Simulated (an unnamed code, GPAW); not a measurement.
# STM contrast on Ta2CCl2 MXene bilayer, AA

Wanted: filled- and empty-state images of Ta2CCl2 MXene bilayer, AA, with its work function.

Method: unnamed-code plane waves; layer without images along its normal, relaxation of atoms and in-plane cell, with D3(BJ) dispersion; PAW set soft_1, in the first sound run; inputs show where later runs differ, in GPAW 26.7.0 and the unnamed code.

Most raw output is cut from this account.

## (1) The structure

The cell holds 10 atoms: 4 Cl, 4 Ta and 2 C. Its edges and angles: a = 3.226 Å, b = 3.226 Å, c = 29.158 Å, α = 90.0°, β = 90.0°, γ = 120.0°. Regions: layer 1: Ta2CCl2 MXene, 5 atoms (2 Cl, 2 Ta and 1 C); layer 2: Ta2CCl2 MXene, 5 atoms (2 Cl, 2 Ta and 1 C). Vacuum lies along c.

## (2) Relaxation

The atoms are relaxed first, since the surface dipole, and with it the work function, follows the positions of the outer layers.

The input, input.yaml:

```yaml
crystal:
  lattice:
    - [3.22608, 0.0, 0.0]
    - [-1.61304, 2.7938672346, 0.0]
    - [0.0, 0.0, 29.1582525155]
  atoms:
    - { symbol: Cl, position: [0.3333333333, 0.6666666667, 0.2400692564] }
    - { symbol: Ta, position: [0.6666666667, 0.3333333333, 0.2997997876] }
    - { symbol: C, position: [0.0, 0.0, 0.343455532] }
    - { symbol: Ta, position: [0.3333333333, 0.6666666667, 0.3871112763] }
    - { symbol: Cl, position: [0.6666666667, 0.3333333333, 0.4468418075] }
    - { symbol: Cl, position: [0.3333333333, 0.6666666667, 0.5531581925] }
    - { symbol: Ta, position: [0.6666666667, 0.3333333333, 0.6128887237] }
    - { symbol: C, position: [0.0, 0.0, 0.656544468] }
    - { symbol: Ta, position: [0.3333333333, 0.6666666667, 0.7002002124] }
    - { symbol: Cl, position: [0.6666666667, 0.3333333333, 0.7599307436] }
  periodic: [true, true, false]
kpoints:
  mp_grid: { grid: [12, 12, 1] }
hamiltonian:
  xc: pbe
  dispersion: d3bj
  pseudopotentials: { kind: paw, paw: { folder: soft_1 } }
scf:
  occupations: { method: fermi_dirac, width: 0.05 }
relax:
  f_tol: 0.01
  max_steps: 90
  cell: {}
```

Command:

```bash
$ dft run input.yaml --threads 4 --pin off --max-ram 8192MiB --backend cpu --events-out ev --progress --plain --runs-dir out
```

Run time: 85 s. Hardware: 4 threads of Arm Neoverse V1, shared host; peak memory 1.2 GiB.

Relaxation path:

| step | energy less that of the first step (eV) | largest force component (eV/Å) | volume (Å³) |
| --- | --- | --- | --- |
| 1 | 0.0000 | 3.9745 | 487.76 |
| 2 | -1.5151 | 1.1962 | 485.40 |
| 3 | -1.7104 | 0.1230 | 511.38 |
| 4 | -1.7273 | 0.2298 | 505.62 |
| 5 | -1.7315 | 0.0478 | 506.01 |
| 6 | -1.7318 | 0.0118 | 505.82 |
| 7 | -1.7318 | 0.0044 | 505.75 |
| 8* | -1.7345 | 0.0045 | 505.75 |

Relaxation steps marked * repeat the geometry before them on a plane-wave basis chosen anew for their cell, so energy and pressure can jump there.

The run keeps the 12 symmetry operations that it works with, so distortions that break them were not tested.

| cell as run | before | after | change |
| --- | --- | --- | --- |
| a (Å) | 3.226 | 3.285 | +1.8 % |
| b (Å) | 3.226 | 3.285 | +1.8 % |

The atoms that moved most (Å, along periodic axes as changes of fractional coordinates times the final cell, across vacuum about the mean position):

| atom | dx | dy | dz | length |
| --- | --- | --- | --- | --- |
| Ta2 | 0.000 | 0.000 | 0.381 | 0.381 |
| Ta9 | 0.000 | 0.000 | -0.381 | 0.381 |
| Cl1 | 0.000 | 0.000 | 0.309 | 0.309 |
| Cl10 | 0.000 | 0.000 | -0.309 | 0.309 |
| C8 | 0.000 | 0.000 | -0.180 | 0.180 |
| C3 | 0.000 | 0.000 | 0.180 | 0.180 |
| Cl5 | 0.000 | 0.000 | 0.045 | 0.045 |
| Cl6 | 0.000 | 0.000 | -0.045 | 0.045 |

Final coordinates:

```cif
data_structure
_symmetry_space_group_name_H-M 'P 1'
_symmetry_Int_Tables_number 1
_cell_length_a 3.2850
_cell_length_b 3.2850
_cell_length_c 54.1165
_cell_angle_alpha 90.000
_cell_angle_beta 90.000
_cell_angle_gamma 120.000
_cell_volume 505.75
loop_
_atom_site_label
_atom_site_type_symbol
_atom_site_fract_x
_atom_site_fract_y
_atom_site_fract_z
_atom_site_occupancy
Cl1 Cl 0.33333 0.66667 0.13507 1
Ta2 Ta 0.66667 0.33333 0.16856 1
C3 C 0.00000 0.00000 0.18839 1
Ta4 Ta 0.33333 0.66667 0.20824 1
Cl5 Cl 0.66667 0.33333 0.24159 1
Cl6 Cl 0.33333 0.66667 0.29722 1
Ta7 Ta 0.66667 0.33333 0.33057 1
C8 C 0.00000 0.00000 0.35042 1
Ta9 Ta 0.33333 0.66667 0.37024 1
Cl10 Cl 0.66667 0.33333 0.40374 1
```

Numbers from this step:

```yaml
free_energy: -44565.2393 eV
smearing_term_ts: 0.01761 eV
symmetry_operations: 12
```

The relaxation lowered the energy of the cell by 1.73 eV.

## (3) The slab's potential

With the geometry fixed, the planar mean of the potential gives the vacuum level on each side.

This step: GPAW, PAW setups; slab in vacuum (GPAW 26.7.0).

The cell differs from the one that the last finished run ended in (c 54.117 → 28.540 Å).

The input, run.py:

```python
import json
import numpy as np
from ase import Atoms
from ase.dft.stm import STM
from gpaw import GPAW, PW

slab = Atoms(
    ['Cl', 'Ta', 'C', 'Ta', 'Cl', 'Cl', 'Ta', 'C', 'Ta', 'Cl'],
    positions=[
        [0.00000, 1.89661, 7.00000],
        [1.64251, 0.94830, 8.81284],
        [0.00000, -0.00000, 9.88552],
        [0.00000, 1.89661, 10.95977],
        [1.64251, 0.94830, 12.76468],
        [0.00000, 1.89661, 15.77496],
        [1.64251, 0.94830, 17.57987],
        [-0.00000, 0.00000, 18.65412],
        [0.00000, 1.89661, 19.72680],
        [1.64251, 0.94830, 21.53964]],
    cell=[[3.28502, 0.0, 0.0], [-1.64251, 2.84491, -0.0], [0.0, -0.0, 28.5396]],
    pbc=[True, True, False])

slab.calc = GPAW(mode=PW(500), xc='PBE', kpts={'size': (12, 12, 1), 'gamma': True},
                 occupations={'name': 'fermi-dirac', 'width': 0.05}, nbands='160%',
                 convergence={'density': 1e-05}, maxiter=200,
                 poissonsolver={'dipolelayer': 'xy'},
                 symmetry={'tolerance': 1e-3}, txt='slab.txt')
result = {}
energy = slab.get_potential_energy()
fermi = slab.calc.get_fermi_level()
v = slab.calc.get_electrostatic_potential().mean((0, 1)) - fermi
n = slab.calc.get_pseudo_density().mean((0, 1))
L = slab.cell[2, 2]
z = np.arange(len(v)) * L / len(v)
low, high = slab.positions[:, 2].min(), slab.positions[:, 2].max()
below, above = np.interp([low - 4.8, high + 4.8], z, v)
slopes = [np.interp(x, z, np.gradient(v, z)) for x in (low - 4.8, high + 4.8)]
eps = np.array([[slab.calc.get_eigenvalues(k, s) for k in range(len(slab.calc.get_ibz_k_points()))]
                for s in range(slab.calc.get_number_of_spins())]) - fermi
top, bottom = eps[eps < 0].max(), eps[eps > 0].min()
dipole = slab.get_dipole_moment()[2]
print(f'energy {energy:.4f} eV, Fermi level {fermi:.4f} eV, dipole {dipole:.5f} e A')
print(f'potential 4.8 A off the faces, from the Fermi level: lower {below:.4f} eV, upper {above:.4f} eV')
print(f'slope of the potential there: lower {slopes[0]:.5f}, upper {slopes[1]:.5f} eV/A')
print(f'nearest levels on the mesh: {top:.4f} and {bottom:.4f} eV')
print('magnetic moment', round(slab.get_magnetic_moment(), 3))
result.update(energy=energy, fermi=fermi, dipole=dipole, below=below, above=above, slopes=slopes, edges=[top, bottom],
              z=z.tolist(), v=v.tolist(), n=n.tolist(), positions=slab.positions.tolist(),
              forces=slab.get_forces(apply_constraint=False).tolist(), moments=slab.get_magnetic_moments().tolist())

# Images need the states of the whole zone, up to time reversal
slab.calc = slab.calc.fixed_density(symmetry={'point_group': False}, txt='states.txt', nbands='250%',
                                    convergence={'bands': 'CBM+1.3'})
stm = STM(slab)
result['stm'] = []
for bias in [-1.0, 1.0]:
    height = high + 3.0
    current = stm.get_averaged_current(bias, height)
    x, y, h = stm.scan(bias, current)
    i, f = divmod(height / L * stm.ldos.shape[2], 1)
    I = abs((1 - f) * stm.ldos[:, :, int(i)] + f * stm.ldos[:, :, int(i) + 1])
    print(f'bias {bias} V: mean current at 3.0 A {current:.4e}, corrugation {np.ptp(h):.4f} A')
    result['stm'].append(dict(bias=bias, current=current, h=(h - high).tolist(), I=I.tolist()))
json.dump(result, open('result.json', 'w'))
```

Command:

```bash
$ OMP_NUM_THREADS=1 OPENBLAS_NUM_THREADS=1 python run.py
```

Numbers from this step:

| Item | Value |
| --- | --- |
| dipole along the normal | 0.001339 e·Å |
| levels nearest the Fermi level on the mesh | -0.002716, 0.006897 eV from the Fermi level |
| upper work function | 3.610 eV |
| lower work function | 3.636 eV |
| corrugation -1 | 0.1450 Å |
| corrugation 1 | 0.1101 Å |

The electrostatic potential energy of an electron (without an applied field's), less the Fermi level, planar mean oscillates, so the rows of the table below give means over windows of 1 Å about each position, cut where the curve ends. Its maxima inside the range that stand out by 2 % of the span (Å: eV): 7.8: -4.74, 9.5: -11.9, 10.3: -12.0, 12.0: -4.82, 14.3: 2.98, 16.6: -4.82, 18.3: -12.0, 19.0: -11.9, 20.7: -4.76. Its minima: 7.0: -18.9, 8.8: -22.4, 9.9: -14.2, 10.9: -22.5, 12.7: -19.1, 15.8: -19.1, 17.6: -22.5, 18.6: -14.2, 19.7: -22.4, 21.5: -19.0.

Table of electrostatic potential energy of an electron (without an applied field's), less the Fermi level, planar mean by z; means over each step:

| z (Å) | electrostatic potential energy of an electron (without an applied field's), less the Fermi level, planar mean (eV) |
| --- | --- |
| 0 | 3.63 |
| 1 | 3.64 |
| 2 | 3.64 |
| 3 | 3.64 |
| 4 | 3.63 |
| 5 | 3.55 |
| 6 | 1.13 |
| 7 | -13.2 |
| 8 | -8.50 |
| 9 | -18.4 |
| 10 | -13.0 |
| 11 | -18.8 |
| 12 | -7.57 |
| 13 | -11.5 |
| 14 | 2.24 |
| 15 | -1.55 |
| 16 | -12.7 |
| 17 | -11.9 |
| 18 | -16.6 |
| 19 | -14.2 |
| 20 | -16.9 |
| 21 | -9.15 |
| 22 | -7.48 |
| 23 | 3.08 |
| 24 | 3.59 |
| 25 | 3.61 |
| 26 | 3.61 |
| 27 | 3.61 |
| 28 | 3.61 |

The pseudo valence density, planar mean oscillates, so the rows of the table below give means over windows of 1 Å about each position, cut where the curve ends. Its maxima inside the range that stand out by 2 % of the span (Å: e/Å³): 7.2: 0.534, 8.8: 1.26, 11.0: 1.25, 12.6: 0.530, 16.0: 0.530, 17.5: 1.25, 19.8: 1.26, 21.3: 0.534. Its minima: 8.0: 0.330, 9.9: 0.631, 11.8: 0.331, 14.3: 0.0360, 16.7: 0.331, 18.6: 0.631, 20.5: 0.331.

Pseudo valence density, planar mean against z; means over each step:

| z (Å) | pseudo valence density, planar mean (e/Å³) |
| --- | --- |
| 3 | 1.1e-5 |
| 4 | 2.1e-4 |
| 5 | 0.00545 |
| 6 | 0.145 |
| 7 | 0.487 |
| 8 | 0.467 |
| 9 | 1.00 |
| 10 | 0.664 |
| 11 | 0.994 |
| 12 | 0.425 |
| 13 | 0.444 |
| 14 | 0.0846 |
| 15 | 0.241 |
| 16 | 0.482 |
| 17 | 0.614 |
| 18 | 0.910 |
| 19 | 0.737 |
| 20 | 0.872 |
| 21 | 0.439 |
| 22 | 0.367 |
| 23 | 0.0355 |
| 24 | 0.00120 |
| 25 | 5.1e-5 |

Tip height over the top atom over a1 and a2. Sample bias -1 V, constant current at the mean current 3.0 Å over the top atom.

Ten even steps from '0' (2.94 Å) to '9' (3.09 Å):
```
112222333333222211
122222222222222211
222111111111122222
222111000111222333
322110000112233333
332100000123344544
432100001234556655
432100012345677765
432111123467888876
432111234678999876
432112345789999875
322122356899999865
322223457899998754
222223467899987643
222233567888876533
111233456777654332
111233455665543321
111223344444332211
```
Columns: a1 from 0 to 0.944; rows upwards: a2 from 0 to 0.944.

Local density of states summed over the bias window over a1 and a2. Sample bias -1 V, constant height 3.0 Å over the top atom.

Ten even steps from '0' (1.36 × 1e-5 arbitrary) to '9' (1.89 × 1e-5 arbitrary):
```
111222233332222111
111111122211111111
221111111111112222
221110000011122222
321100000011233333
321100000112344444
432100001234455554
432100012345667665
432100123456788765
431111134578898875
421111245689999865
321112346789998764
321123456899998654
221223457889887543
211223456788765432
111223456676654322
111223445555443221
111223344444332211
```
Columns: a1 from 0 to 0.944; rows upwards: a2 from 0 to 0.944.

Tip height over the top atom over a1 and a2. Sample bias 1 V, constant current at the mean current 3.0 Å over the top atom.

Values in Å, 12 rows by 16 columns, each cell a mean:
```
2.97 2.97 2.97 2.98 2.98 2.99 2.99 2.99 2.99 2.99 2.99 2.98 2.98 2.97 2.97 2.97
2.97 2.98 2.98 2.98 2.98 2.98 2.98 2.98 2.98 2.98 2.98 2.98 2.98 2.98 2.97 2.97
2.99 2.98 2.98 2.98 2.97 2.97 2.97 2.97 2.97 2.98 2.98 2.98 2.99 2.99 2.99 2.99
3.00 2.99 2.98 2.98 2.97 2.97 2.97 2.97 2.98 2.98 2.99 3.00 3.00 3.01 3.01 3.00
3.01 2.99 2.98 2.98 2.97 2.97 2.97 2.98 2.99 3.00 3.01 3.02 3.03 3.03 3.03 3.02
3.01 3.00 2.98 2.98 2.97 2.97 2.98 2.99 3.01 3.03 3.04 3.05 3.05 3.05 3.04 3.03
3.01 2.99 2.98 2.98 2.98 2.99 3.00 3.01 3.04 3.05 3.06 3.07 3.06 3.06 3.05 3.03
3.00 2.99 2.98 2.98 2.98 2.99 3.01 3.03 3.05 3.06 3.07 3.07 3.07 3.06 3.04 3.02
2.99 2.98 2.98 2.98 2.99 3.00 3.02 3.04 3.06 3.07 3.07 3.07 3.06 3.04 3.02 3.00
2.98 2.97 2.97 2.98 2.99 3.01 3.02 3.04 3.05 3.06 3.06 3.05 3.04 3.02 3.00 2.99
2.97 2.97 2.97 2.98 2.99 3.00 3.02 3.03 3.04 3.04 3.03 3.02 3.01 3.00 2.98 2.97
2.96 2.97 2.97 2.98 2.99 3.00 3.01 3.02 3.02 3.02 3.01 3.00 2.99 2.98 2.97 2.97
```
Columns: a1 from 0 to 0.944; rows upwards: a2 from 0 to 0.944.

Local density of states summed over the bias window over a1 and a2. Sample bias 1 V, constant height 3.0 Å over the top atom.

Ten even steps from '0' (7.85 × 1e-5 arbitrary) to '9' (9.71 × 1e-5 arbitrary):
```
000112223322211000
001111122211111000
111111111111111111
111111000111111111
221110000111222332
321100000112334443
322100001223455554
432100012345666665
432111123456788765
421111124578898875
321111235689999865
321112346789998764
211112356899998653
111112456889886542
100113456788765431
000113456676654311
000112345555432110
000112334443321100
```
Columns: a1 from 0 to 0.944; rows upwards: a2 from 0 to 0.944.

Force by atom:

| atom | x (eV/Å) | y (eV/Å) | z (eV/Å) | size |
| --- | --- | --- | --- | --- |
| Cl1 | 0.000 | 0.000 | -0.120 | 0.120 |
| Ta2 | 0.000 | 0.000 | -0.157 | 0.157 |
| C3 | 0.000 | 0.000 | -0.008 | 0.008 |
| Ta4 | 0.000 | 0.000 | 0.082 | 0.082 |
| Cl5 | 0.000 | 0.000 | 0.024 | 0.024 |
| Cl6 | 0.000 | 0.000 | -0.024 | 0.024 |
| Ta7 | 0.000 | 0.000 | -0.082 | 0.082 |
| C8 | 0.000 | 0.000 | 0.008 | 0.008 |
| Ta9 | 0.000 | 0.000 | 0.157 | 0.157 |
| Cl10 | 0.000 | 0.000 | 0.120 | 0.120 |

The potential is flat to 7.0e-5 eV/Å where it is read, so the vacuum is wide enough. The geometry is the other program's minimum (found with a dispersion term); here the largest force on a free atom is 0.16 eV/Å.

## (4) A second plane-wave code

A second program with its own datasets checks the number independently.

This step: unnamed-code plane waves; slab in vacuum with a dipole correction; PAW set soft_1 (unnamed code).

The input, input.yaml:

```yaml
crystal:
  lattice:
    - [3.2850163826, 0.0, 0.0]
    - [-1.6425081913, 2.8449076391, 0.0]
    - [0.0, 0.0, 54.1165050337]
  atoms:
    - { symbol: Cl, position: [0.3333333333, 0.6666666667, 0.1350661314] }
    - { symbol: Ta, position: [0.6666666667, 0.3333333333, 0.1685649815] }
    - { symbol: C, position: [0.0, 0.0, 0.1883865787] }
    - { symbol: Ta, position: [0.3333333333, 0.6666666667, 0.2082373926] }
    - { symbol: Cl, position: [0.6666666667, 0.3333333333, 0.2415896891] }
    - { symbol: Cl, position: [0.3333333333, 0.6666666667, 0.2972154776] }
    - { symbol: Ta, position: [0.6666666667, 0.3333333333, 0.3305677741] }
    - { symbol: C, position: [0.0, 0.0, 0.350418588] }
    - { symbol: Ta, position: [0.3333333333, 0.6666666667, 0.3702401852] }
    - { symbol: Cl, position: [0.6666666667, 0.3333333333, 0.4037390352] }
kpoints:
  mp_grid: { grid: [12, 12, 1] }
hamiltonian:
  xc: pbe
  pseudopotentials: { kind: paw, paw: { folder: soft_1 } }
scf:
  occupations: { method: fermi_dirac, width: 0.05 }
efield:
  axis: 3
  dipole_correction: true
  ramp_width: 0.05
output:
  forces: true
  write_potential: true
  write_density: true
  volumetric_format: npy
```

Command:

```bash
$ dft run input.yaml --threads 4 --pin off --max-ram 8192MiB --backend cpu --events-out ev --progress --plain --runs-dir out
```

Run time: 26 s. Hardware: 4 threads; peak memory 1.1 GiB; 99 s of CPU time.

This step gave:

```
free energy             : -44561.8480 eV
symmetry operations     : 6
upper work function     : 3.606 eV
lower work function     : 3.606 eV
dipole along the normal : -3.23e-6 e·Å
dipole field            : -1.16e-6 V/Å
vacuum level above      : 5.567 eV
vacuum level below      : 5.567 eV
```

(Continued in part 2 of 2.)

[Logs are printed without paths, hosts, clocks, repeated set-up lines and the standing remarks that a program may print on its own settings, such as how far it seeks lower states.]

[Hosts, paths, dates, database ids (printed as entryN), source tags and the programs' standing remarks are cut or masked in the printed files.]
